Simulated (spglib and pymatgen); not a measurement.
Space group Cc (No. 9); a = 6.438 Å, b = 15.139 Å, c = 5.900 Å, α = γ = 90.00°, β = 119.39°

```json
[
 {"atom": "Ca", "site": "4a", "symmetry": "1", "x": "0.4939", "y": "0.6715", "z": "0.2506"},
 {"atom": "H", "site": "4a", "symmetry": "1", "x": "0.3934", "y": "0.0668", "z": "0.6464"},
 {"atom": "H", "site": "4a", "symmetry": "1", "x": "0.2272", "y": "0.0128", "z": "0.9969"},
 {"atom": "H", "site": "4a", "symmetry": "1", "x": "0.2448", "y": "0.4918", "z": "0.3882"},
 {"atom": "H", "site": "4a", "symmetry": "1", "x": "0.2104", "y": "0.1725", "z": "0.8653"},
 {"atom": "H", "site": "4a", "symmetry": "1", "x": "0.2514", "y": "0.4129", "z": "0.2128"},
 {"atom": "P", "site": "4a", "symmetry": "1", "x": "0.0137", "y": "0.6775", "z": "0.2660"},
 {"atom": "O", "site": "4a", "symmetry": "1", "x": "0.2043", "y": "0.6060", "z": "0.4018"},
 {"atom": "O", "site": "4a", "symmetry": "1", "x": "0.1133", "y": "0.7481", "z": "0.1526"},
 {"atom": "O", "site": "4a", "symmetry": "1", "x": "0.2506", "y": "0.4263", "z": "0.3784"},
 {"atom": "O", "site": "4a", "symmetry": "1", "x": "0.2298", "y": "0.0521", "z": "0.5117"},
 {"atom": "O", "site": "4a", "symmetry": "1", "x": "0.4178", "y": "0.2184", "z": "0.4335"},
 {"atom": "O", "site": "4a", "symmetry": "1", "x": "0.2849", "y": "0.1317", "z": "0.0230"}
]
```

Problem. List the strongest reflections for neutron radiation (λ = 1.5401 Å).

Solution. Simulated powder pattern, neutron, λ = 1.5401 Å (kinematic, ideal powder, no thermal factors, coherent scattering alone; the 30 strongest lines at most, above 1 %, up to 2θ = 90°):

```json
[
 {"2θ (°)": "11.68", "I/Imax (%)": "100", "hkl": "(020)"},
 {"2θ (°)": "20.87", "I/Imax (%)": "66", "hkl": "(021)"},
 {"2θ (°)": "29.27", "I/Imax (%)": "12", "hkl": "(041)"},
 {"2θ (°)": "29.32", "I/Imax (%)": "13", "hkl": "(111)"},
 {"2θ (°)": "30.19", "I/Imax (%)": "11", "hkl": "(-2 2 1)"},
 {"2θ (°)": "34.05", "I/Imax (%)": "11", "hkl": "(220)"},
 {"2θ (°)": "39.97", "I/Imax (%)": "11", "hkl": "(240)"},
 {"2θ (°)": "41.55", "I/Imax (%)": "40", "hkl": "(-2 4 2)"},
 {"2θ (°)": "41.61", "I/Imax (%)": "31", "hkl": "(151)"},
 {"2θ (°)": "42.47", "I/Imax (%)": "11", "hkl": "(042)"},
 {"2θ (°)": "42.76", "I/Imax (%)": "11", "hkl": "(-1 5 2)"},
 {"2θ (°)": "45.23", "I/Imax (%)": "15", "hkl": "(-1 7 1)"},
 {"2θ (°)": "47.60", "I/Imax (%)": "15", "hkl": "(-1 1 3)"},
 {"2θ (°)": "48.48", "I/Imax (%)": "32", "hkl": "(260)"},
 {"2θ (°)": "49.84", "I/Imax (%)": "16", "hkl": "(-2 6 2)"},
 {"2θ (°)": "50.15", "I/Imax (%)": "12", "hkl": "(241)"},
 {"2θ (°)": "50.64", "I/Imax (%)": "25", "hkl": "(062)"},
 {"2θ (°)": "52.79", "I/Imax (%)": "17", "hkl": "(-2 4 3)"},
 {"2θ (°)": "59.12", "I/Imax (%)": "11", "hkl": "(043)"},
 {"2θ (°)": "59.46", "I/Imax (%)": "16", "hkl": "(202)"},
 {"2θ (°)": "61.09", "I/Imax (%)": "15", "hkl": "(-3 7 1)"},
 {"2θ (°)": "61.97", "I/Imax (%)": "15", "hkl": "(-3 7 2)"},
 {"2θ (°)": "69.27", "I/Imax (%)": "23", "hkl": "(-4 6 2)"},
 {"2θ (°)": "73.96", "I/Imax (%)": "12", "hkl": "(-1 5 4)"},
 {"2θ (°)": "80.22", "I/Imax (%)": "11", "hkl": "(421)"},
 {"2θ (°)": "84.03", "I/Imax (%)": "12", "hkl": "(2 12 0)"},
 {"2θ (°)": "84.51", "I/Imax (%)": "13", "hkl": "(064)"},
 {"2θ (°)": "85.49", "I/Imax (%)": "12", "hkl": "(0 10 3)"},
 {"2θ (°)": "86.23", "I/Imax (%)": "11", "hkl": "(480)"},
 {"2θ (°)": "87.24", "I/Imax (%)": "11", "hkl": "(-2 4 5)"}
]
```

Structure: Materials Project mp-24389, relaxed with DFT. Worked out with spglib and pymatgen to 0.01 Å.
